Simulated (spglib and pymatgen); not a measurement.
Film: Sr2Cu3(BrO2)2, I4/mmm (No. 139), a = b = 5.5188 Å, c = 13.6981 Å, α = β = γ = 90.00°.

Substrate: Pt, Fm-3m (No. 225), a = b = c = 3.9432 Å, α = β = γ = 90.00°; face (111).

**Question.** Find a small coincidence cell for low-index faces of Sr2Cu3(BrO2)2 on Pt (111), and its misfit.

**Answer.** This is not unique; one that fits is lattice matching after Zur and McGill, cells up to 250 Å², about 3 % in length and 1 % in angle, strain as put on the film; geometry alone, chemistry at the interface ignored.

```
film face  film meshes  substrate meshes  area (Å²)  side 1 (Å)  side 2 (Å)  angle (°)  strain 1 (%)  strain 2 (%)
---------  -----------  ----------------  ---------  ----------  ----------  ---------  ------------  ------------
(001)                6                28      188.5        5.58       33.81       90.0          +1.0          +2.1
(100)             none                 –          –           –           –          –             –             –
(110)                4                31      208.7       15.52       15.52       60.0          -0.5          -1.5
(101)                2                12       80.8        5.58       14.49       90.0          +1.0          -1.9
```

Pt: The structure is the DFT-relaxed one (GGA, GGA+U or r2SCAN) of Materials Project entry mp-126.

Coordinates from mp-23133 of the Materials Project (computed, not measured). Worked out with spglib and pymatgen to 0.01 Å.
